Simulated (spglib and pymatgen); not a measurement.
**LiOsO₃: one structure**

The cell below is in an arbitrary setting: basis, origin, orientation and order of atoms are not standard.

```
LiOsO3
1.0
    2.52915    -4.38062     0.00000
    2.52915    -1.46021     8.89190
   -2.52915     1.46021     4.44595
Li O Os
2 6 2
Direct
  0.13890   0.84813   0.28312
  0.13890   0.34813   0.78312
  0.87516   0.51538   0.06202
  0.77804   0.25164   0.58950
  0.40264   0.75164   0.08950
  0.51430   0.01538   0.56202
  0.49976   0.39078   0.81122
  0.76350   0.89078   0.31122
  0.13890   0.63269   0.06767
  0.13890   0.13269   0.56767
```

Task: Find the space group, the conventional cell and the occupied Wyckoff positions.

Result: Trigonal, point group 3m, Pearson symbol hR10; the primitive cell holds 10 atoms. Sites, in one of the equivalent choices of origin:

Space group R3c, hexagonal axes (No. 161); a = 5.058 Å, b = 5.058 Å, c = 13.338 Å, α = 90.00°, β = 90.00°, γ = 120.00°

```csv
atom,site,symmetry,x,y,z
Li,6a,3.,0.0000,0.0000,0.2852
Os,6a,3.,0.0000,0.0000,0.0006
O,18b,1,0.0372,0.3382,0.0807
```

Coordinates from mp-1078358 of the Materials Project (computed, not measured). Worked out with spglib and pymatgen to 0.01 Å.
